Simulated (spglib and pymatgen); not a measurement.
**La2Fe2Si2C in C2/m**

Space group C2/m (No. 12); a = 10.928 Å, b = 3.996 Å, c = 7.107 Å, α = 90.00°, β = 126.97°, γ = 90.00°

| atom | site | symmetry | x | y | z |
|---|---|---|---|---|---|
| La | 4i | m | 0.0545 | 0.5000 | 0.3026 |
| Fe | 4i | m | 0.1886 | 0.0000 | 0.0777 |
| Si | 4i | m | 0.1933 | 0.0000 | 0.7620 |
| C | 2a | 2/m | 0.0000 | 0.0000 | 0.0000 |

Generate every atomic position in the conventional cell.

14 atoms, in fractional coordinates:

```json
[
 {"atom": "La", "x": "0.0545", "y": "0.5000", "z": "0.3026"},
 {"atom": "La", "x": "0.4455", "y": "0.0000", "z": "0.6974"},
 {"atom": "La", "x": "0.5545", "y": "0.0000", "z": "0.3026"},
 {"atom": "La", "x": "0.9455", "y": "0.5000", "z": "0.6974"},
 {"atom": "Fe", "x": "0.1886", "y": "0.0000", "z": "0.0777"},
 {"atom": "Fe", "x": "0.3114", "y": "0.5000", "z": "0.9223"},
 {"atom": "Fe", "x": "0.6886", "y": "0.5000", "z": "0.0777"},
 {"atom": "Fe", "x": "0.8114", "y": "0.0000", "z": "0.9223"},
 {"atom": "Si", "x": "0.1933", "y": "0.0000", "z": "0.7620"},
 {"atom": "Si", "x": "0.3067", "y": "0.5000", "z": "0.2380"},
 {"atom": "Si", "x": "0.6933", "y": "0.5000", "z": "0.7620"},
 {"atom": "Si", "x": "0.8067", "y": "0.0000", "z": "0.2380"},
 {"atom": "C", "x": "0.0000", "y": "0.0000", "z": "0.0000"},
 {"atom": "C", "x": "0.5000", "y": "0.5000", "z": "0.0000"}
]
```

Structure: Materials Project mp-1025290, relaxed with DFT. Worked out with spglib and pymatgen to 0.01 Å.
